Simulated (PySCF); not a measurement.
Gas-phase reaction: 3 CH₃GeH₃ + 3 C₃H₆ (cyclic) = Ge₃H₈ + 4 C₃H₇ (i-propyl)

Method: PySCF energies plus ideal-gas RRHO corrections (1 bar). † marks an energy on the PBE0/def2-TZVP geometry and frequencies; other levels use their own. CCSD(T) freezes the core. 6-31G* has spherical d functions here. Open shells (unrestricted): C₃H₇ (i-propyl) (multiplicity 2); the rest are closed-shell singlets. B3LYP is the form with VWN-RPA correlation. Ge: all electrons, no relativistic terms. CCSD(T) isn't extrapolated to the basis-set limit. The harmonic model lacks anharmonicity and excited electronic states, which grow with temperature; levels with a mode under 35 cm⁻¹ are left out. Internal rotation in CH₃GeH₃, Ge₃H₈, C₃H₇ (i-propyl) is treated as a harmonic vibration of one conformer, which makes the entropy rough.

ΔH° and ΔS° at 298 K: B3LYP/6-31G* 217 kJ, 40 J/K; BLYP/def2-TZVP† 237 kJ, 44 J/K; CCSD(T)/def2-SVP† 266 kJ, 44 J/K.

Task: With the heat capacities included, give log10 K (1 bar) at 600, 1000, 1400, 1600, 1800 K from B3LYP/6-31G*, BLYP/def2-TZVP†, CCSD(T)/def2-SVP†.

Result: 
| T (K) | B3LYP/6-31G* | BLYP/def2-TZVP† | CCSD(T)/def2-SVP† |
|---|---|---|---|
| 600 | -16.4 | -18.0 | -20.5 |
| 1000 | -8.4 | -9.2 | -10.7 |
| 1400 | -4.9 | -5.4 | -6.4 |
| 1600 | -3.8 | -4.1 | -5.1 |
| 1800 | -2.9 | -3.2 | -4.0 |
